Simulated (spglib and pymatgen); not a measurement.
# Sr$_{19}$In$_{8}$N$_{7}$: a form to analyse

Space group Fm-3m (No. 225); a = 15.6591 Å, b = 15.6591 Å, c = 15.6591 Å, α = 90.00°, β = 90.00°, γ = 90.00°

| atom | site | symmetry | x | y | z |
|---|---|---|---|---|---|
| Sr | 24e | 4m.m | 0.0000 | 0.0000 | 0.1667 |
| Sr | 48i | m.m2 | 0.1648 | 0.1648 | 0.5000 |
| Sr | 4b | m-3m | 0.5000 | 0.5000 | 0.5000 |
| In | 32f | .3m | 0.1788 | 0.1788 | 0.1788 |
| N | 24e | 4m.m | 0.0000 | 0.0000 | 0.3259 |
| N | 4a | m-3m | 0.0000 | 0.0000 | 0.0000 |

**Question.** Which lines does a powder of this crystal give with Mo Kα radiation (λ = 0.71073 Å)?

**Answer.** Simulated powder pattern, Mo Kα, λ = 0.71073 Å (kinematic, ideal powder, no thermal factors, no anomalous dispersion; the 30 strongest lines at most, above 1 %, up to 2θ = 45°):

| 2θ (°) | I/Imax (%) | hkl |
|---|---|---|
| 5.20 | 2.5 | (200) |
| 7.36 | 4.5 | (220) |
| 9.02 | 1.8 | (222) |
| 13.54 | 100 | (333)+(511) |
| 15.43 | 1.2 | (531) |
| 15.65 | 60 | (600)+(442) |
| 17.12 | 3.5 | (533) |
| 20.08 | 4.5 | (553)+(731) |
| 21.57 | 2.3 | (820)+(644) |
| 22.20 | 44 | (660)+(822) |
| 26.10 | 44 | (933)+(771) |
| 26.23 | 1.4 | (860)+(10 0 0) |
| 26.76 | 2.3 | (862)+(10 2 0) |
| 27.28 | 14 | (666)+(10 2 2) |
| 30.11 | 1.4 | (11 3 1)+(971) |
| 30.23 | 1.3 | (882)+(10 4 4) |
| 30.69 | 1.7 | (10 6 0)+(866) |
| 31.04 | 1.7 | (11 3 3)+(973) |
| 31.61 | 6.2 | (12 0 0)+(884) |
| 32.82 | 2.7 | (11 5 3)+(975) |
| 33.79 | 1.6 | (886)+(10 8 0) |
| 34.53 | 17 | (993)+(11 5 5) |
| 35.35 | 1.4 | (13 3 1)+(11 7 3) |
| 35.45 | 16 | (12 6 0)+(10 8 4) |
| 37.73 | 1.5 | (13 5 3)+(11 9 1) |
| 38.97 | 11 | (12 6 6)+(10 10 4) |
| 41.44 | 10 | (15 3 3)+(999) |
| 42.14 | 1.5 | (11 11 3)+(13 9 1) |
| 42.93 | 1.4 | (14 8 0)+(16 2 0) |
| 43.27 | 1.1 | (14 8 2)+(16 2 2) |

Coordinates from mp-641775 of the Materials Project (computed, not measured). (spglib and pymatgen; tolerance 0.01 Å.)
